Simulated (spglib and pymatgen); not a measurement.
Space group Fddd, origin choice 1 (No. 70); a = 5.6126 Å, b = 13.8416 Å, c = 24.3265 Å, α = β = γ = 90.00°

```
atom  site  symmetry       x       y       z
----  ----  --------  ------  ------  ------
Rb     16g       ..2  0.0000  0.0000  0.1775
Ta      8a       222  0.0000  0.0000  0.0000
Cu      8b       222  0.5000  0.5000  0.5000
S      32h         1  0.0082  0.1545  0.3035
```

Question: What layers does a cut along (001) meet, and what is the surface unit cell?

Answer: Surface mesh 5.613 Å × 7.468 Å, angle 112.1°, area 38.84 Å². The stacking repeats (up to a lateral shift) every 12.163 Å. Layers (atoms within 0.1 Å grouped), per mesh:

| layer | height (Å) | atoms | gap to next (Å) |
|---|---|---|---|
| 1 | 0.00 | Rb | 0.46 |
| 2 | 0.46 | S2 | 1.30 |
| 3 | 1.76 | Cu Ta | 1.30 |
| 4 | 3.06 | S2 | 0.46 |
| 5 | 3.53 | Rb | 2.55 |
| 6 | 6.08 | Rb | 0.46 |
| 7 | 6.54 | S2 | 1.30 |
| 8 | 7.85 | Cu Ta | 1.30 |
| 9 | 9.15 | S2 | 0.46 |
| 10 | 9.61 | Rb | 2.55 |

The structure is the DFT-relaxed one (GGA, GGA+U or r2SCAN) of Materials Project entry mp-11923. By spglib and pymatgen, symprec 0.01 Å.
